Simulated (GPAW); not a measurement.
# Ti3Ag (P4/mmm): the Ag L₃ absorption edge, part 3 of 3

Aim: the near-edge shape at the Ag L₃ edge of Ti3Ag (P4/mmm), and what the core hole does to it.

GPAW 26.7.0; X-ray absorption from dipole matrix elements to empty bands, plane-wave PAW revPBE.

So far. Step 6 (Spectrum with FCH, Ag atom 1): Against the first run the r.m.s. difference is 1 %. The highest intensity below 24 eV goes from 10.2 eV (1.38) to 10.4 eV (1.38). Step 7 (Spectrum with HCH, Ag atom 1): Against the first run the r.m.s. difference is 9 %. Another feature, at 2.2 eV (1.45), becomes the highest below 24 eV; the one at 10.2 eV (1.38) is now at 10.6 eV (1.31).

## Step 8: Supercell without a hole, the energy reference

Level of this step: plane-wave PAW DFT, revPBE, self-consistent field (GPAW).

The cutoff changes for the next run, so it gets a reference energy of its own.

File scf.py:

```python
import numpy as np
from ase import Atoms
from ase.parallel import parprint, paropen
from gpaw import GPAW, PW, FermiDirac, Mixer, MixerDif, setup_paths
from gpaw.test import gen
setup_paths.insert(0, '.')
gen('Ag', name='nch2p', xcname='revPBE', corehole=(2, 1, 0), write_xml=True)
from gpaw.mpi import world
world.barrier()

atoms = Atoms('Ag4Ti12',
    cell=[[-4.187, -4.187, -3.95],
     [4.187, 4.187, -3.95],
     [4.187, -4.187, -3.95]],
    scaled_positions=[[0, 0, 0],
     [0.5, 0.5, 0],
     [0.5, 0, 0.5],
     [0, 0.5, 0.5],
     [0.75, 0.25, 0],
     [0.25, 0.75, 0],
     [0.25, 0.25, 0.5],
     [0.75, 0.75, 0.5],
     [0.5, 0.75, 0.25],
     [0, 0.25, 0.25],
     [0, 0.75, 0.75],
     [0.5, 0.25, 0.75],
     [0.75, 0, 0.75],
     [0.25, 0.5, 0.75],
     [0.25, 0, 0.25],
     [0.75, 0.5, 0.25]],
    pbc=True)
atoms.calc = calc = GPAW(legacy_gpaw=True, mode=PW(300), xc='revPBE', setups={0: 'nch2p'},
    kpts={'size': (3, 3, 3), 'gamma': True}, occupations=FermiDirac(0.1),
    charge=0, mixer=Mixer(0.1, 5, 50), maxiter=150,
    convergence={'density': 0.0001}, txt='scf.txt')
energy = atoms.get_potential_energy() + calc.get_reference_energy()
ef = calc.get_fermi_level()
out = dict(energy=energy, fermi=ef, forces=atoms.get_forces().tolist())
parprint(f'all-electron energy {energy:.4f} eV, Fermi level {ef:.4f} eV')
ev = np.array([[calc.get_eigenvalues(k, s) for k in range(len(calc.get_ibz_k_points()))] for s in range(calc.get_number_of_spins())])
out['homo'], out['lumo'], out['counts'] = ev[ev < ef].max(), ev[ev > ef].min(), sorted(set((ev < ef).sum((0, 2)).tolist()))
out['filled'] = (ev[:, 0] < ef).sum(1).tolist()
import json
with paropen('out.json', 'w') as f:
    json.dump(out, f)
```

Command:

```bash
OMP_NUM_THREADS=1 mpirun -n 4 gpaw python scf.py
```

Numbers of over 12 decimals in the logs are rounded to 6 here.

What it wrote:

```text
Input parameters:
  convergence: {density: 0.0001}
  kpts: {gamma: True,
         size: (3, 3, 3)}
  maxiter: 150
  mixer: {backend: pulay,
          beta: 0.1,
          method: separate,
          nmaxold: 5,
          weight: 50}
  mode: {ecut: 300.0,
         name: pw}
  occupations: {fixmagmom: False,
                name: fermi-dirac,
                width: 0.1}
  setups: {0: nch2p}
  xc: revPBE

Initialize ...

[...]
*s    :     0.842609
4p(6) :    -2.150416     0.097478
5p(0) :    -0.026159     1.000370
4d(10):    -0.271287     0.443812
*d    :     0.728713
--------------------------------

Diagonalizing with gridspacing h=0.050

state   all-electron     PAW
-------------------------------
5s:      -0.157391    -0.157519
4p:      -2.150416    -2.150929
4d:      -0.271287    -0.272105
*f:                    0.066425
-------------------------------
all-electron energy -857225.3822 eV, Fermi level 8.5222 eV
[key lines of the parts left out:]
Converged after 25 iterations.
Dipole moment: (-0.000000, -0.000000, 0.000000) |e|*Ang
Free energy:    -80.558989
Fermi level: 8.52217
```

Elapsed: 48 s, on 4 MPI ranks of Arm Neoverse V2, shared host; peak memory 0.27 GiB; 3.2 min of CPU time.

Reference energy: -857225.382 eV with the cores included.

## Step 9: Spectrum with XCH, Ag atom 1

A test of how far the result depends on this setting.

Changed against the first core-hole run: cutoff (eV) to 300.

File xas.py:

```python
import numpy as np
from ase import Atoms
from ase.parallel import parprint, paropen
from gpaw import GPAW, PW, FermiDirac, Mixer, MixerDif, setup_paths
from gpaw.test import gen
setup_paths.insert(0, '.')
gen('Ag', name='fch2p', xcname='revPBE', corehole=(2, 1, 1), write_xml=True)
from gpaw.mpi import world
world.barrier()

atoms = Atoms('Ag4Ti12',
    cell=[[-4.187, -4.187, -3.95],
     [4.187, 4.187, -3.95],
     [4.187, -4.187, -3.95]],
    scaled_positions=[[0, 0, 0],
     [0.5, 0.5, 0],
     [0.5, 0, 0.5],
     [0, 0.5, 0.5],
     [0.75, 0.25, 0],
     [0.25, 0.75, 0],
     [0.25, 0.25, 0.5],
     [0.75, 0.75, 0.5],
     [0.5, 0.75, 0.25],
     [0, 0.25, 0.25],
     [0, 0.75, 0.75],
     [0.5, 0.25, 0.75],
     [0.75, 0, 0.75],
     [0.25, 0.5, 0.75],
     [0.25, 0, 0.25],
     [0.75, 0.5, 0.25]],
    pbc=True)
atoms.calc = calc = GPAW(legacy_gpaw=True, mode=PW(300), xc='revPBE', setups={0: 'fch2p'},
    kpts={'size': (3, 3, 3), 'gamma': True}, occupations=FermiDirac(0.1),
    charge=-1, mixer=Mixer(0.1, 5, 50), maxiter=150,
    convergence={'density': 0.0001}, txt='scf.txt')
energy = atoms.get_potential_energy() + calc.get_reference_energy()
ef = calc.get_fermi_level()
out = dict(energy=energy, fermi=ef, forces=atoms.get_forces().tolist())
parprint(f'all-electron energy {energy:.4f} eV, Fermi level {ef:.4f} eV')
ev = np.array([[calc.get_eigenvalues(k, s) for k in range(len(calc.get_ibz_k_points()))] for s in range(calc.get_number_of_spins())])
out['homo'], out['lumo'], out['counts'] = ev[ev < ef].max(), ev[ev > ef].min(), sorted(set((ev < ef).sum((0, 2)).tolist()))
out['filled'] = (ev[:, 0] < ef).sum(1).tolist()

from ase.units import Ha
from gpaw.xas import dipole_matrix_elements
nb = int(calc.get_number_of_electrons() / 2) + 227
top, nb = nb, nb + 8 + nb // 12
nscf = calc.fixed_density(kpts={'size': (4, 4, 4), 'gamma': True}, nbands=nb,
    convergence={'bands': top, 'eigenstates': 1e-5}, maxiter=60, txt='nscf.txt')
cell = atoms.cell.array
ops = [cell.T @ U.T @ np.linalg.inv(cell.T) for U in nscf.wfs.kd.symmetry.op_scc]
E = np.arange(-6, 34, 0.1)
fwhm = np.interp(E, [4, 25], [2.4, 3.5])
Y, X, zero, highest = 0, 0, 1e9, 1e9
for spin in range(nscf.get_number_of_spins()):
    wfs = nscf.wfs
    A = dipole_matrix_elements(wfs.setups[0])
    eps = np.zeros((wfs.kd.nibzkpts, nb))
    d = np.zeros((3, A.shape[1], wfs.kd.nibzkpts, nb), complex)
    for kpt in wfs.kpt_u:
        if kpt.s == spin and 0 in kpt.P_ani:
            eps[kpt.k] = kpt.eps_n * Ha
            d[:, :, kpt.k] = (kpt.weight * wfs.nspins / 2) ** 0.5 * np.inner(A, kpt.P_ani[0])
    world.sum(eps)
    world.sum(d)
    T = np.einsum('amkn,bmkn->abkn', d, d.conj()).real
    T = sum(np.einsum('ai,ijkn,bj->abkn', R, T, R) for R in ops) / len(ops)
    empty = eps > ef
    zero, highest = min(zero, eps[empty].min()), min(highest, eps[:, top - 1].min())
    lines = [(eps, T, empty)] if spin == 0 else lines + [(eps, T, empty)]
for eps, T, empty in lines:
    f = np.einsum('aakn->akn', T).reshape(3, -1)
    x = eps.ravel() - zero
    w = np.interp(x, E, fwhm) / 2.35482
    g = np.exp(-0.5 * ((E[:, None] - x) / w) ** 2) / (w * (2 * np.pi) ** 0.5)
    Y = Y + (f * empty.ravel()) @ g.T
    X = X + (f * ~empty.ravel()) @ g.T
out.update(E=E.round(2).tolist(), xas=Y.tolist(), xes=X.tolist(), zero=zero, valid=highest - zero, nk=len(eps), nb=nb)
for i in range(0, len(E), 10):
    parprint(f'{E[i]:7.2f}', *(f'{v:10.3e}' for v in Y[:, i]))
import json
with paropen('out.json', 'w') as f:
    json.dump(out, f)
```

Command:

```bash
OMP_NUM_THREADS=1 mpirun -n 4 gpaw python xas.py
```

What it wrote:

```text
Input parameters:
  charge: -1
  convergence: {density: 0.0001}
  kpts: {gamma: True,
         size: (3, 3, 3)}
  maxiter: 150
  mixer: {backend: pulay,
          beta: 0.1,
          method: separate,
          nmaxold: 5,
          weight: 50}
  mode: {ecut: 300.0,
         name: pw}
  occupations: {fixmagmom: False,
                name: fermi-dirac,
                width: 0.1}
  setups: {0: fch2p}
  xc: revPBE

[...]
*d    :     0.238449
--------------------------------

Diagonalizing with gridspacing h=0.050

state   all-electron     PAW
-------------------------------
5s:      -0.464131    -0.464374
4p:      -2.737672    -2.738148
4d:      -0.761551    -0.762408
*f:                   -0.024797
-------------------------------
all-electron energy -853827.8589 eV, Fermi level 8.5734 eV
[...]
32.00  2.957e-06  2.957e-06  2.702e-06
  33.00  2.828e-06  2.828e-06  2.705e-06
[key lines of the parts left out:]
Converged after 22 iterations.
Dipole moment: (-0.000000, -0.000000, 0.000000) |e|*Ang
Free energy:    -87.572544
Fermi level: 8.57342
```

The job ended after 3.9 min (4 MPI ranks; peak memory 0.47 GiB; 16 min of CPU time).

| E (eV) | first run | this run |
| --- | --- | --- |
| -2.0 | 0.03 | 0.03 |
| -1.0 | 0.17 | 0.18 |
| 0.0 | 0.53 | 0.54 |
| 1.0 | 0.97 | 0.97 |
| 2.0 | 1.23 | 1.23 |
| 3.0 | 0.99 | 1.00 |
| 4.0 | 0.54 | 0.55 |
| 5.0 | 0.41 | 0.41 |
| 6.0 | 0.51 | 0.51 |
| 7.0 | 0.74 | 0.73 |
| 8.0 | 1.03 | 1.02 |
| 9.0 | 1.26 | 1.26 |
| 10.0 | 1.38 | 1.37 |
| 11.0 | 1.35 | 1.35 |
| 12.0 | 1.27 | 1.27 |
| 13.0 | 1.20 | 1.20 |
| 14.0 | 1.10 | 1.10 |
| 15.0 | 1.02 | 1.01 |
| 16.0 | 1.00 | 1.00 |
| 17.0 | 1.07 | 1.06 |
| 18.0 | 1.10 | 1.10 |
| 19.0 | 1.02 | 1.02 |
| 20.0 | 0.95 | 0.95 |
| 21.0 | 1.03 | 1.03 |
| 22.0 | 1.22 | 1.22 |
| 23.0 | 1.35 | 1.35 |
| 24.0 | 1.34 | 1.34 |
| 25.0 | 1.23 | 1.23 |
| 26.0 | 1.11 | 1.11 |
| 27.0 | 1.00 | 1.01 |
| 28.0 | 0.94 | 0.94 |
| 29.0 | 0.93 | 0.93 |
| 30.0 | 0.97 | 0.97 |
| 31.0 | 0.99 | 0.99 |
| 32.0 | 0.96 | 0.96 |

The scaled spectrum changes by 0 % r.m.s. The highest intensity below 24 eV stays at 10.2 eV.

The photon energy of the zero moves by +0.02 eV.

## Step 10: What the core hole does

Both curves are counted from their own zero, so only the shift of weight within the empty states shows.

| E (eV) | no hole | XCH |
| --- | --- | --- |
| -2.0 | 0.06 | 0.03 |
| -1.0 | 0.34 | 0.17 |
| 0.0 | 0.93 | 0.53 |
| 1.0 | 1.45 | 0.97 |
| 2.0 | 1.71 | 1.23 |
| 3.0 | 1.41 | 0.99 |
| 4.0 | 0.75 | 0.54 |
| 5.0 | 0.44 | 0.41 |
| 6.0 | 0.46 | 0.51 |
| 7.0 | 0.63 | 0.74 |
| 8.0 | 0.89 | 1.03 |
| 9.0 | 1.09 | 1.26 |
| 10.0 | 1.17 | 1.38 |
| 11.0 | 1.21 | 1.35 |
| 12.0 | 1.19 | 1.27 |
| 13.0 | 1.10 | 1.20 |
| 14.0 | 1.01 | 1.10 |
| 15.0 | 0.92 | 1.02 |
| 16.0 | 0.88 | 1.00 |
| 17.0 | 0.91 | 1.07 |
| 18.0 | 0.94 | 1.10 |
| 19.0 | 0.88 | 1.02 |
| 20.0 | 0.80 | 0.95 |
| 21.0 | 0.83 | 1.03 |
| 22.0 | 0.96 | 1.22 |
| 23.0 | 1.08 | 1.35 |
| 24.0 | 1.12 | 1.34 |
| 25.0 | 1.08 | 1.23 |
| 26.0 | 0.99 | 1.11 |
| 27.0 | 0.89 | 1.00 |
| 28.0 | 0.81 | 0.94 |
| 29.0 | 0.77 | 0.93 |
| 30.0 | 0.79 | 0.97 |
| 31.0 | 0.83 | 0.99 |
| 32.0 | 0.83 | 0.96 |

With each curve scaled to its own mean, the area from −2 to 6 eV with the hole is 5.1 against 7.3, and the centre of weight from −1 to 20 eV moves by +1.1 eV (first and strongest maxima below 20 eV: 2.0 eV (1.71), 11.2 eV (1.21) and 18.0 eV (0.94) without the hole, 2.0 eV (1.23), 10.2 eV (1.38) and 17.8 eV (1.10) with it): the near-edge weight falls against the higher-lying part.

## Step 11: Summary of results

```
absorber and edge             : Ag L₃, atom 1 of the ground-state input (counted from 1)
surroundings                  : 8 Ti at 2.88 Å and 4 Ti at 2.96 Å (distorted cuboctahedral, site symmetry 4/mmm)
highest intensity below 24 eV : 10.2 eV above the zero, height 1.38
```

**Reading.** The Ag L₃ edge of atom 1, with 8 Ti at 2.88 Å and 4 Ti at 2.96 Å (distorted cuboctahedral, site symmetry 4/mmm), has its highest intensity of the first 24 eV at 10.2 eV above the zero, 1.4 times the mean level of the first 20 eV (Gaussian full width 2.4 eV up to 4 eV, rising linearly to 3.5 eV at 25 eV). With each curve scaled to its own mean, the area from −2 to 6 eV with the hole is 5.1 against 7.3, and the centre of weight from −1 to 20 eV moves by +1.1 eV (first and strongest maxima below 20 eV: 2.0 eV (1.71), 11.2 eV (1.21) and 18.0 eV (0.94) without the hole, 2.0 eV (1.23), 10.2 eV (1.38) and 17.8 eV (1.10) with it): the near-edge weight falls against the higher-lying part. Changing the core hole to FCH alters the shape by 1 % r.m.s., so the result is insensitive to this choice. Changing the core hole from full to half alters the shape by 9 % r.m.s., a modest effect on the whole, though the highest intensity moves to 2.2 eV. Changing the cutoff (eV) to 300 alters the shape by 0 % r.m.s., so this setting is converged. Only the L₃ part is meant: spin–orbit coupling of the core level isn't computed and the L₂ copy isn't added. The script folds with a Gaussian, whereas the core hole's own line is a Lorentzian, so the onset is too steep and the first peak too high. Lifetime broadening is put in by hand, and intensities beyond about 20 eV depend on it and on the partial waves. The structure is a published determination, not relaxed.

[Banner, clock and machine lines of the logs are left out without a mark of their own.]

[Logs are printed without paths, hosts, clocks, repeated set-up lines and the standing remarks that a program may print on its own settings, such as how far it seeks lower states.]

[Hosts, paths, dates, database ids (printed as entryN), source tags and the programs' standing remarks are cut or masked in the printed files.]

[Lists of maxima count a maximum above −3 eV only where it reaches 4 % of the highest in the window and stands out from its surroundings by 2 % of it (1.5 % where it reaches 55 %); shoulders and weaker maxima are passed over, and of the rest the first, up to two pre-edge ones and the few strongest are named.]
